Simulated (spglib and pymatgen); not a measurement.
**PrCoO$_{3}$: a form to analyse**

```
PrCoO3
1.0
    5.34896     0.00000     0.00000
    0.00000     7.59491     0.00000
    0.00000     0.00000     5.40231
Pr Co O
4 4 12
Direct
  0.02712   0.75000   0.99463
  0.97288   0.25000   0.00537
  0.47288   0.25000   0.49463
  0.52712   0.75000   0.50537
  0.00000   0.50000   0.50000
  0.50000   0.50000   0.00000
  0.50000   0.00000   0.00000
  0.00000   0.00000   0.50000
  0.72361   0.46371   0.27674
  0.27639   0.53629   0.72326
  0.77639   0.53629   0.77674
  0.22361   0.46371   0.22326
  0.22361   0.03629   0.22326
  0.77639   0.96371   0.77674
  0.27639   0.96371   0.72326
  0.72361   0.03629   0.27674
  0.50757   0.25000   0.93359
  0.49243   0.75000   0.06641
  0.99243   0.75000   0.43359
  0.00757   0.25000   0.56641
```

### Question
Compute the reciprocal basis b1, b2, b3 (a_i·b_j = 2π δ_ij).

### Answer
rows in 1/Å:
```
1.1747  0.0000  0.0000
0.0000  0.8273  0.0000
0.0000  0.0000  1.1631
```

Zone volume 1.130 Å⁻³.

### Question
How many irreducible k-points remain of a Γ-centred 6×5×6 mesh, with time reversal?

### Answer
48 of 180.

The structure is the DFT-relaxed one (GGA, GGA+U or r2SCAN) of Materials Project entry mp-20090. Analysis: spglib and pymatgen, 0.01 Å.
